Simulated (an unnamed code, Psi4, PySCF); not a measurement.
Noncovalent pair: AsH3 (SMILES [AsH3]) (first 4 atoms) with C3H8 (SMILES CCC); geometry from B3LYP-D3(BJ)/def2-TZVP, rigid monomers moved along the line of their centres of mass till As1···C6 is 4.30 Å.
(charge 0, multiplicity 1):
```xyz
15

As    -0.338    -0.141    -0.373
H      0.044     0.014    -1.842
H      0.729    -1.207    -0.149
H      0.609     0.975     0.051
C      0.696    -0.820     5.224
C      0.207    -0.261     3.891
C     -0.638     0.999     4.051
H      1.299    -1.720     5.086
H      1.309    -0.087     5.755
H     -0.144    -1.077     5.873
H     -0.376    -1.025     3.368
H      1.068    -0.044     3.251
H     -0.986     1.375     3.087
H     -1.518     0.804     4.668
H     -0.067     1.795     4.534
```

Monomers are frozen at their geometry in the pair; levels with a basis set take the counterpoise correction. Rows marked so take none.

Frozen-core correlation. Filled d and f shells under p-block atoms count as core. Rows in 3-21G, 6-31G*, STO-3G carry no dispersion term and start afresh at each structure (6-31G* with six Cartesian d functions); the Pople sets are all-electron and without relativity. MP2/6-31G* freezes PySCF's default core, which leaves 3d correlated.

Run with the unnamed code (Gaussian basis) for Hartree–Fock, density functionals and correlated methods; Psi4 for SAPT; PySCF for 3-21G rows, 6-31G* rows, STO-3G rows, the dispersion terms.

| level | interaction energy (kJ/mol) |
|---|---|
| HF/STO-3G (no counterpoise) | 0.1 |
| HF/3-21G (no counterpoise) | -1.0 |
| BP86/6-31G* (no counterpoise) | 1.4 |
| r2SCAN-D3(BJ)/def2-TZVPPD | -3.7 |
| B3LYP/3-21G (no counterpoise) | -1.1 |
| M06-2X/6-31G* (no counterpoise) | -3.2 |
| MP2/6-31G* | ___ |
| CCSD/aug-cc-pVDZ | -2.8 |
| SAPT0/aug-cc-pVDZ | -3.7 |

Problem. Complete the blanks.

Solution. 
- MP2/6-31G*, interaction energy (kJ/mol): -1.6

The unnamed code is a first-principles code.
